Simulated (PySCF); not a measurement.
Gas-phase reaction: GaCl + 4 H → GaH3 + HCl

Method: PySCF energies (xtb for GFN2) plus ideal-gas RRHO corrections (1 bar). † marks an energy on the PBE0/def2-TZVP geometry and frequencies; other levels use their own. Open shells (unrestricted): H (multiplicity 2); the rest are closed-shell singlets. GFN2 has no spin-polarisation term. Ga: all electrons, no relativistic terms. GaH3: computed as isolated molecules; such fragments, hydroxides, amides, oligomers or adducts are transient or little studied in the gas.

r2SCAN/def2-TZVP† gives ΔH°(298 K) = -743 kJ.

### Question
What do PBE/def2-TZVP†, GFN2-xTB, BLYP/def2-TZVP† give?

### Answer
PBE/def2-TZVP†: -707 kJ; GFN2-xTB: -818 kJ; BLYP/def2-TZVP†: -719 kJ. For scale, ΔH°(298 K) is -743 kJ at this level, -746 kJ at ωB97M-V/def2-TZVP†, and runs from -818 to -533 kJ over the 20 levels computed.
